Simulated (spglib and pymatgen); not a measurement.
Input:

```
PrZnPO
1.0
    2.01235     1.16183    10.46877
   -2.01235     1.16183    10.46877
    0.00000    -2.32366    10.46877
Pr Zn P O
2 2 2 2
Direct
  0.61836   0.61836   0.61836
  0.38164   0.38164   0.38164
  0.19604   0.19604   0.19604
  0.80396   0.80396   0.80396
  0.11470   0.11470   0.11470
  0.88530   0.88530   0.88530
  0.69500   0.69500   0.69500
  0.30500   0.30500   0.30500
```

Task: Find the space group, the conventional cell and the occupied Wyckoff positions.

Result: Trigonal, point group -3m, Pearson symbol hR8; the primitive cell holds 8 atoms. Sites, in one of the equivalent choices of origin:

Space group R-3m, hexagonal axes (No. 166); a = b = 4.0247 Å, c = 31.4063 Å, α = β = 90.00°, γ = 120.00°

```json
[
 {"atom": "Pr", "site": "6c", "symmetry": "3m", "x": "0.0000", "y": "0.0000", "z": "0.3816"},
 {"atom": "Zn", "site": "6c", "symmetry": "3m", "x": "0.0000", "y": "0.0000", "z": "0.1960"},
 {"atom": "P", "site": "6c", "symmetry": "3m", "x": "0.0000", "y": "0.0000", "z": "0.1147"},
 {"atom": "O", "site": "6c", "symmetry": "3m", "x": "0.0000", "y": "0.0000", "z": "0.3050"}
]
```

Structure: Materials Project mp-13206, relaxed with DFT. Worked out with spglib and pymatgen to 0.01 Å.
